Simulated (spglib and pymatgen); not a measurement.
```cif
data_H16Ag2F8Mn2O8
_chemical_formula_sum 'Mn2 Ag2 H16 O8 F8'
_space_group_name_H-M_alt 'P21/m'
_space_group_IT_number 11
_space_group_name_Hall '-P 2yb'
_cell_length_a 7.01775
_cell_length_b 7.17153
_cell_length_c 7.48270
_cell_angle_alpha 90.000
_cell_angle_beta 104.510
_cell_angle_gamma 90.000
loop_
_atom_site_label
_atom_site_type_symbol
_atom_site_symmetry_multiplicity
_atom_site_Wyckoff_symbol
_atom_site_fract_x
_atom_site_fract_y
_atom_site_fract_z
_atom_site_occupancy
Mn1 Mn 2 e 0.73360 0.25000 0.44960 1
Ag1 Ag 2 e 0.03850 0.75000 0.03770 1
H1 H 4 f 0.04310 0.13090 0.36530 1
H2 H 4 f 0.46930 0.13560 0.61860 1
H3 H 4 f 0.34230 0.04050 0.11970 1
H4 H 4 f 0.29280 0.00680 0.90310 1
O1 O 2 e 0.04200 0.75000 0.66290 1
O2 O 2 e 0.50140 0.25000 0.55410 1
O3 O 4 f 0.23150 0.02150 0.00860 1
F1 F 4 f 0.59590 0.03860 0.27280 1
F2 F 4 f 0.14390 0.54950 0.37480 1
```

Q: Which lines does a powder of this crystal give with Fe Kα radiation (λ = 1.93735 Å)?

A: Simulated powder pattern, Fe Kα, λ = 1.93735 Å (kinematic, ideal powder, no thermal factors, no anomalous dispersion; the 30 strongest lines at most, above 1 %, up to 2θ = 90°):

| 2θ (°) | I/Imax (%) | hkl |
|---|---|---|
| 16.39 | 96 | (100) |
| 19.49 | 66 | (-1 0 1) |
| 22.65 | 100 | (110) |
| 25.01 | 29 | (-1 1 1) |
| 25.25 | 60 | (101) |
| 31.02 | 54 | (002) |
| 31.29 | 42 | (-1 0 2) |
| 31.35 | 21 | (020) |
| 32.88 | 56 | (-2 0 1) |
| 34.87 | 22 | (012) |
| 35.57 | 42 | (120) |
| 37.18 | 39 | (-1 2 1) |
| 40.67 | 48 | (121) |
| 42.13 | 34 | (112) |
| 43.37 | 12 | (211) |
| 44.68 | 42 | (022) |
| 44.88 | 21 | (-1 2 2) |
| 45.99 | 16 | (-1 0 3) |
| 46.06 | 21 | (-2 2 1) |
| 46.26 | 19 | (220) |
| 47.30 | 15 | (003) |
| 51.33 | 30 | (-2 2 2) |
| 51.75 | 21 | (-3 1 1) |
| 51.87 | 47 | (221) |
| 61.04 | 37 | (-2 2 3)+(-3 0 3) |
| 63.28 | 21 | (132) |
| 64.27 | 17 | (123) |
| 65.41 | 19 | (040) |
| 68.63 | 16 | (213) |
| 68.94 | 13 | (-4 0 2) |

Structure: Materials Project mp-744084, relaxed with DFT. (spglib and pymatgen; tolerance 0.01 Å.)
